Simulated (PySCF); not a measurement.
Mg(Me)(SH) (CH4MgS), SMILES [CH3][Mg][SH]. Heavy atoms are numbered as in [Mg:1]([CH3:2])[SH:6]. Hydrogens are named by the atom that carries them.

Geometry: PBE0-D3(BJ)/def2-TZVP. Other conformers were not sampled.

Method: PySCF with PBE0/pcSseg-2.

GIAO shieldings, no solvent; atoms alike by connectivity are averaged. δ = σ(ref) − σ: ¹³C against TMS (σ = 186.1 ppm); ¹H against TMS (σ = 31.54 ppm); ³³S against H2S (σ = 711.3 ppm), references at their B3LYP-D3(BJ)/def2-TZVP geometries, non-relativistic.

| atoms | nucleus | count | δ (ppm) |
|---|---|---|---|
| C2 (CH3) | ¹³C | 1 | (withheld) |
| H on C2 | ¹H | 3 | (withheld) |
| H on S6 | ¹H | 1 | -0.96 |
| S6 (SH) | ³³S | 1 | -95.7 |

### Question
What belongs in the gaps? (The exact figures need the calculation; the answer reports its results.)

### Answer

- H on C2, δ (ppm): -0.84
- C2 (CH3), δ (ppm): -21.5
